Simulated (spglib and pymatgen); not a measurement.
Space group I-4m2 (No. 119); a = b = 4.162 Å, c = 10.751 Å, α = β = γ = 90.00°

| atom | site | symmetry | x | y | z |
|---|---|---|---|---|---|
| Sm | 2a | -4m2 | 0.0000 | 0.0000 | 0.0000 |
| Ga | 4e | 2mm. | 0.0000 | 0.0000 | 0.3862 |
| Ga | 2c | -4m2 | 0.0000 | 0.5000 | 0.2500 |
| Pd | 2d | -4m2 | 0.5000 | 0.0000 | 0.2500 |

Generate every atomic position in the conventional cell.

10 atoms, in fractional coordinates:

| atom | x | y | z |
|---|---|---|---|
| Sm | 0.0000 | 0.0000 | 0.0000 |
| Sm | 0.5000 | 0.5000 | 0.5000 |
| Ga | 0.0000 | 0.0000 | 0.3862 |
| Ga | 0.0000 | 0.0000 | 0.6138 |
| Ga | 0.5000 | 0.5000 | 0.1138 |
| Ga | 0.5000 | 0.5000 | 0.8862 |
| Ga | 0.0000 | 0.5000 | 0.2500 |
| Ga | 0.5000 | 0.0000 | 0.7500 |
| Pd | 0.0000 | 0.5000 | 0.7500 |
| Pd | 0.5000 | 0.0000 | 0.2500 |

The structure is the DFT-relaxed one (GGA, GGA+U or r2SCAN) of Materials Project entry mp-1219024. Worked out with spglib and pymatgen to 0.01 Å.
